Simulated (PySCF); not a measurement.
Gas-phase reaction: SF3 + F → SF4

Energies from PySCF (xtb for GFN2), thermal terms from the rigid-rotor harmonic-oscillator model, ideal gas at 1 bar. Table values come from the NASA 1993 polynomials. After a fit of one offset per element over all species, the range-separated, M06-2X, PBE0/def2-QZVP and CCSD(T)/def2-TZVPP enthalpies, where run, lie to one side of the table for SF3 (+47 kJ/mol): a fault of the table's entry, another state or a shared error of the levels is possible; this was not checked at source. † marks an energy on the PBE0/def2-TZVP geometry and frequencies; other levels use their own. MP2 freezes the core. 6-31G* has spherical d functions here. Open shells (unrestricted): SF3 (multiplicity 2), F (multiplicity 2); the rest are closed-shell singlets. GFN2 has no spin-polarisation term. Spin-orbit splitting is ignored; it lowers the true energy and changes the entropy of F. For this reaction the table lies outside the span of B3LYP, CCSD(T), M06-2X, MP2, PBE0, r2SCAN, ωB97M-V, ωB97X-V in their largest bases here; which side is off was not settled. MP2 isn't extrapolated to the basis-set limit. The table's entry may be an old estimate for SF3, SF4 (not checked at source). Warning, point group unlike the PBE0 one: SF3 (GFN2-xTB).

```
level               ΔH°(298 K), kJ
------------------  --------------
table                       -339.5
GFN2-xTB                    -544.9
HF/6-31G*                   -207.7
MP2/def2-SVP†               -358.8
PBE/def2-SVP                   [?]
PBE0/def2-QZVP†             -383.4
PBE0/def2-SVP†                 [?]
r2SCAN/def2-TZVP†              [?]
LDA/def2-TZVP†              -502.8
ωB97M-V/def2-TZVP†             [?]
```

### Question
Fill in the missing entries.

### Answer

- PBE/def2-SVP, ΔH°(298 K), kJ: -378.7
- PBE0/def2-SVP†, ΔH°(298 K), kJ: -352.1
- r2SCAN/def2-TZVP†, ΔH°(298 K), kJ: -389.2
- ωB97M-V/def2-TZVP†, ΔH°(298 K), kJ: -401.1
